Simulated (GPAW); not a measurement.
Band structure of CdPbF6 (P1, 8 atoms in the cell).

```
CELL_PARAMETERS angstrom
      2.64395     1.52649     5.11194
     -2.64395     1.52649     5.11194
      0.00000    -3.05297     5.11194
ATOMIC_POSITIONS crystal
  Cd 0.50875 0.50116 0.49611
  Pb 0.00110 0.99800 0.00216
  F  0.23730 0.60887 0.91307
  F  0.75486 0.39240 0.08758
  F  0.91460 0.24163 0.60508
  F  0.07982 0.75804 0.40344
  F  0.60308 0.91667 0.23472
  F  0.40049 0.08322 0.75784
```

Computed with LDA (Perdew-Wang 92), GPAW PAW datasets LDA (gpaw-data 1.0.1) (plane waves; GPAW).

Settings: mode = pw; ecut = 900 eV; xc = LDA; kpts = 3 3 3; mesh shift (steps) = 0 0 0; occupations.name = fermi-dirac; occupations.width = 0.01 eV; nbands = -4; convergence.bands = -2; symmetry.symmorphic = false; symmetry.tolerance = 0.0005; maxiter = 120; bandpath_npoints = 40.

The starting cell comes from a database of computed structures (which also holds hypothetical and non-ambient phases and stackings), without a prior relaxation at this level. Its atoms were displaced at random from the sites of space group no. 148. Spin-orbit coupling is off.

Task: Predict the gap along the standard path and the places of the band edges.

Result: The gap along the path is 2.26 eV, direct at Γ to within 0.01 eV.

Levels in eV from the top of the valence band on the SCF mesh, bands 31 to 38:
```tsv
point	31	32	33	34	35	36	37	38
Γ	-0.54	-0.53	-0.04	0.00	2.26	7.51	9.34	10.23
L	-0.57	-0.53	-0.49	-0.28	3.54	6.37	9.75	10.10
Z	-0.54	-0.52	-0.36	-0.31	3.45	6.09	10.32	10.55
F	-0.64	-0.45	-0.13	-0.05	3.90	7.29	8.56	9.41
P1	-0.60	-0.48	-0.26	-0.14	3.87	6.94	8.77	9.57
P	-0.58	-0.54	-0.22	-0.18	3.88	6.92	8.83	9.55
```
